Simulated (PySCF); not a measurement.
Gas-phase reaction: 5 CH3SH + C3H4 (propyne) = S + 4 (CH3)2S

Computed with PySCF and rigid-rotor harmonic-oscillator thermochemistry at 1 bar. † marks an energy on the PBE0/def2-TZVP geometry and frequencies. CCSD(T) freezes the core. Open shells (unrestricted): S (multiplicity 3, electronic degeneracy 9); the rest are closed-shell singlets. Spin-orbit splitting is ignored; it lowers the true energy and changes the entropy of S. B3LYP is the form with VWN-RPA correlation. CCSD(T) isn't extrapolated to the basis-set limit; its ΔH°(298 K) is 37.1 kJ in def2-SVP and 45.8 kJ in def2-TZVPP. The harmonic model lacks anharmonicity and excited electronic states, which grow with temperature; levels with a mode under 35 cm⁻¹ are left out. Internal rotation in CH3SH, (CH3)2S is treated as a harmonic vibration of one conformer, which makes the entropy rough.

ΔH° and ΔS° at 298 K: B3LYP/def2-TZVP† 67 kJ, -210 J/K; CCSD(T)/def2-SVP† 37 kJ, -210 J/K; HF/def2-TZVP† -29 kJ, -210 J/K; LDA/def2-TZVP† 54 kJ, -210 J/K.

Problem. With the heat capacities included, give log10 K (1 bar) at 500, 1000, 1400, 1600, 2500 K from B3LYP/def2-TZVP†, CCSD(T)/def2-SVP†, HF/def2-TZVP†, LDA/def2-TZVP†.

Solution. 
```json
[
 {"T (K)": "500", "B3LYP/def2-TZVP†": "-18.0", "CCSD(T)/def2-SVP†": "-14.9", "HF/def2-TZVP†": "-7.9", "LDA/def2-TZVP†": "-16.6"},
 {"T (K)": "1000", "B3LYP/def2-TZVP†": "-14.4", "CCSD(T)/def2-SVP†": "-12.8", "HF/def2-TZVP†": "-9.4", "LDA/def2-TZVP†": "-13.7"},
 {"T (K)": "1400", "B3LYP/def2-TZVP†": "-13.3", "CCSD(T)/def2-SVP†": "-12.1", "HF/def2-TZVP†": "-9.6", "LDA/def2-TZVP†": "-12.8"},
 {"T (K)": "1600", "B3LYP/def2-TZVP†": "-12.9", "CCSD(T)/def2-SVP†": "-11.9", "HF/def2-TZVP†": "-9.7", "LDA/def2-TZVP†": "-12.4"},
 {"T (K)": "2500", "B3LYP/def2-TZVP†": "-11.7", "CCSD(T)/def2-SVP†": "-11.1", "HF/def2-TZVP†": "-9.7", "LDA/def2-TZVP†": "-11.5"}
]
```
